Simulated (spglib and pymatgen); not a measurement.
Total pair distribution g(r) of the ideal crystal, all pairs weighted alike, broadened by a Gaussian of σ = 0.08 Å:

(r (Å), g(r)): (2.2, 0.00); (2.3, 0.03); (2.4, 0.39); (2.5, 1.69); (2.6, 2.42); (2.7, 1.96); (2.8, 1.82); (2.9, 1.43); (3.0, 1.45); (3.1, 2.65); (3.2, 2.21); (3.3, 1.81); (3.4, 1.07); (3.5, 0.72); (3.6, 0.63); (3.7, 0.61); (3.8, 0.50); (3.9, 0.35); (4.0, 0.25); (4.1, 0.29); (4.2, 0.41); (4.3, 0.68); (4.4, 1.54); (4.5, 1.48); (4.6, 1.05); (4.7, 0.97); (4.8, 0.52); (4.9, 0.43); (5.0, 0.65); (5.1, 1.02); (5.2, 1.40); (5.3, 1.32); (5.4, 1.48); (5.5, 1.69); (5.6, 1.48); (5.7, 1.50); (5.8, 1.47); (5.9, 0.98); (6.0, 0.76)

### Question
To which candidate does the pair distribution belong?
A) ZnSe, F-43m (No. 216), a = b = c = 5.6649 Å, α = β = γ = 90.00°
B) SmZn2, Imma (No. 74), a = 4.5258 Å, b = 7.2995 Å, c = 7.4619 Å, α = β = γ = 90.00°
C) Sm3Zn11, Immm (No. 71), a = 4.4424 Å, b = 8.9815 Å, c = 13.0709 Å, α = β = γ = 90.00°
D) ZnS, F-43m (No. 216), a = b = c = 5.3874 Å, α = β = γ = 90.00°

### Answer
C, Sm3Zn11, Immm (No. 71), a = 4.4424 Å, b = 8.9815 Å, c = 13.0709 Å, α = β = γ = 90.00°

Other candidates: SmZn2, DFT-relaxed, Materials Project mp-962; ZnS, DFT-relaxed, Materials Project mp-10695; ZnSe, DFT-relaxed, Materials Project mp-1190.

The structure is the DFT-relaxed one (GGA, GGA+U or r2SCAN) of Materials Project entry mp-1103573. (spglib and pymatgen; tolerance 0.01 Å.)
